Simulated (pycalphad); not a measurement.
Computed with pycalphad from the COST 507 light-alloy database (1999), at 1 atm. No gas phase is included, though pure Mg would boil below 1400 K. The database dates from 1999; later assessments differ in places, in temperatures and in the compounds included. Phase fractions are per mole of atoms. Diffusion is slow at the low end, where real alloys seldom reach equilibrium.

Task: Give the equilibrium state of Mn-70.1Mg (at.%) at 1400 K.

Result: LIQUID, fraction 0.742, with 94.5 Mg at.%; FCC_A1, fraction 0.258, with 0.14 Mg at.%.

Task: Give the equilibrium state of Mn-70.1Mg (at.%) at 350 K.

Result: 
```
T = 350.00 K, P = 101325 Pa, N = 1 mol of atoms
G = -11497 J/mol, H = 1334 J/mol, S = 36.66 J/(mol K)  (SER reference)
chemical potentials (J/mol): Mn -11391, Mg -11542
phase             fraction      x(Mn)      x(Mg)
HCP_A3              0.7010    3.5e-06     1.0000
CBCC_A12            0.2990     1.0000   1.06e-11
```

FCC_A1 is fcc; HCP_A3 is hcp; CBCC_A12 is α-Mn.
